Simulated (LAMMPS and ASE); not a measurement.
Interatomic potentials scored against PBE, large cores on Se, Te, I, Au, Hg on 8 thermal frames of Au17Sn7 melt or glass, 48 atoms, from DFT MD at 700 K and 0 GPa (started from the melt; by its diffusion the run was neither plainly solid nor liquid).

Reference: DFT, PBE, plane waves, the unnamed code's default PAW set, large cores on Se, Te, I, Au, Hg, run with the unnamed code at one k-point, whose own sampling error enters the misses (most for metals); rms force 0.57 eV/Å, static pressure -1.4 GPa, which carries the basis error of a finite cutoff. Potentials ran in LAMMPS and ASE. The MPtrj networks were trained on PBE and PBE+U, and their training set holds relaxations of crystals, many of these compositions among them. Potentials trained on another functional, or fitted to measurement, also carry the gap between that and the reference.

- SevenNet-0: SevenNet-0, trained on MPtrj
- CHGNet 0.3.0: CHGNet 0.3.0, trained on MPtrj (PBE and PBE+U)
- CHGNet r2SCAN: CHGNet transfer-learned on r2SCAN data
- SevenNet-l3i5: SevenNet-l3i5, trained on MPtrj

```tsv
potential	force RMSE (eV/Å)	RMSE over rms force	force correlation	relative energy RMSE (meV/atom)	static pressure miss (GPa)
SevenNet-l3i5	0.13	0.22	0.98	3.4	+0.7
SevenNet-0	0.13	0.23	0.97	2.4	+0.5
CHGNet 0.3.0	0.28	0.49	0.91	7.7	-0.3
CHGNet r2SCAN	0.49	0.85	0.55	12	-3.3
```
